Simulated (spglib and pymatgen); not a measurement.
**TlPH$_{2}$O$_{4}$ in Pbcn**

Space group Pbcn (No. 60); a = 4.510 Å, b = 14.436 Å, c = 6.590 Å, α = 90.00°, β = 90.00°, γ = 90.00°

```tsv
atom	site	symmetry	x	y	z
Tl	4c	.2.	0.0000	0.1286	0.7500
H	4b	-1	0.0000	0.5000	0.0000
H	4c	.2.	0.0000	0.1845	0.2500
P	4c	.2.	0.0000	0.6247	0.2500
O	8d	1	0.3704	0.0638	0.0766
O	8d	1	0.2430	0.1877	0.3283
```

How many optical modes are there at Γ, of which symmetry, and which show in IR and Raman spectra?

Point group mmm, 32 atoms in the primitive cell, 96 modes. Γ = 9Ag + 12B1g + 9B2g + 12B3g + 12Au + 15B1u + 12B2u + 15B3u. Acoustic: B1u + B2u + B3u. IR active: 14B1u + 11B2u + 14B3u. Raman active: 9Ag + 12B1g + 9B2g + 12B3g. Silent: 12Au. (Labels as in phonopy's character tables, standard setting.)

Can this crystal be polar, piezoelectric or chiral, and how many independent tensor components has it?


| Property | Result |
|---|---|
| Point group | mmm |
| Centre of inversion | yes |
| Chiral (Sohncke) group | no |
| Spontaneous polarisation | forbidden |
| Dielectric tensor | 3 independent; non-zero ε11, ε22, ε33 |
| Piezoelectric tensor | all zero |
| Elastic tensor | 9 independent; non-zero C11, C12, C13, C22, C23, C33, C44, C55, C66 |

(Cartesian frame: a along x, b in the xy plane; Voigt indices.)

Structure: Materials Project mp-643701, relaxed with DFT. (spglib and pymatgen; tolerance 0.01 Å.)
